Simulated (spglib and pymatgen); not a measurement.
Space group Pmn2₁ (No. 31); a = 8.2270 Å, b = 7.2549 Å, c = 6.8837 Å, α = β = γ = 90.00°

```tsv
atom	site	symmetry	x	y	z
Ag	4b	1	0.2531	0.1730	0.0151
Sn	2a	m..	0.5000	0.3313	0.4984
Hg	2a	m..	0.0000	0.3503	0.5121
S	2a	m..	0.0000	0.3488	0.8864
S	4b	1	0.2582	0.1650	0.3854
S	2a	m..	0.0000	0.6745	0.3546
```

Problem. List the spots of the zero-order Laue zone for the beam along [100].

Solution. one of each Friedel pair, out to 0.55 1/Å (kinematic intensities, thin crystal, no double diffraction; above 0.5 % of the strongest):

```json
[
 {"hkl": "010", "g (1/Å)": "0.138", "d (Å)": "7.255", "I (%)": "1.3"},
 {"hkl": "011", "g (1/Å)": "0.200", "d (Å)": "4.994", "I (%)": "1.0"},
 {"hkl": "0 1 -1", "g (1/Å)": "0.200", "d (Å)": "4.994", "I (%)": "1.0"},
 {"hkl": "020", "g (1/Å)": "0.276", "d (Å)": "3.627", "I (%)": "47"},
 {"hkl": "002", "g (1/Å)": "0.291", "d (Å)": "3.442", "I (%)": "100"},
 {"hkl": "021", "g (1/Å)": "0.312", "d (Å)": "3.209", "I (%)": "34"},
 {"hkl": "0 2 -1", "g (1/Å)": "0.312", "d (Å)": "3.209", "I (%)": "34"},
 {"hkl": "022", "g (1/Å)": "0.401", "d (Å)": "2.497", "I (%)": "15"},
 {"hkl": "0 2 -2", "g (1/Å)": "0.401", "d (Å)": "2.497", "I (%)": "15"},
 {"hkl": "031", "g (1/Å)": "0.438", "d (Å)": "2.282", "I (%)": "0.9"},
 {"hkl": "0 3 -1", "g (1/Å)": "0.438", "d (Å)": "2.282", "I (%)": "0.9"},
 {"hkl": "013", "g (1/Å)": "0.457", "d (Å)": "2.188", "I (%)": "1.1"},
 {"hkl": "0 1 -3", "g (1/Å)": "0.457", "d (Å)": "2.188", "I (%)": "1.1"},
 {"hkl": "023", "g (1/Å)": "0.516", "d (Å)": "1.939", "I (%)": "58"},
 {"hkl": "0 2 -3", "g (1/Å)": "0.516", "d (Å)": "1.939", "I (%)": "58"},
 {"hkl": "040", "g (1/Å)": "0.551", "d (Å)": "1.814", "I (%)": "21"}
]
```

Structure: Materials Project mp-1214926, relaxed with DFT. (spglib and pymatgen; tolerance 0.01 Å.)
